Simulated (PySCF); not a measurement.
Gas-phase reaction: 3 GaH₂Cl ⇌ GaCl₃ + 2 GaH₃

Computed with PySCF (xtb for GFN2) and rigid-rotor harmonic-oscillator thermochemistry at 1 bar. † marks an energy on the PBE0/def2-TZVP geometry and frequencies; other levels use their own. CCSD(T) freezes the core. 6-31G* has spherical d functions here. All species are closed-shell singlets. B3LYP is the form with VWN-RPA correlation. Ga: all electrons, no relativistic terms. GaH₂Cl, GaH₃: computed as isolated molecules; such fragments, hydroxides, amides, oligomers or adducts are transient or little studied in the gas. CCSD(T) isn't extrapolated to the basis-set limit; its ΔH°(298 K) is 30.1 kJ in def2-SVP and 37.0 kJ in def2-TZVPP. The harmonic model lacks anharmonicity and excited electronic states, which grow with temperature; levels with a mode under 35 cm⁻¹ are left out.

```tsv
level	ΔE electronic, kJ	ΔH°(298 K), kJ	ΔS°(298 K), J/K	ΔG°(1600 K), kJ
B3LYP/6-31G*	50	48	-31	95
B3LYP/def2-TZVP†	49	47	-31	94
CCSD(T)/def2-SVP†	32	30	-31	78
CCSD(T)/def2-TZVPP†	39	37	-31	84
GFN2-xTB	78	77	-28	121
HF/def2-TZVP†	43	41	-31	88
PBE0/def2-SVP†	46	44	-31	91
r2SCAN/def2-TZVP†	46	43	-31	91
ωB97M-V/def2-TZVP†	43	41	-31	88
ωB97X-V/def2-TZVP†	43	40	-31	88
```
ΔH° is lowest at CCSD(T)/def2-SVP† and highest at GFN2-xTB. No reference value is set beside these.
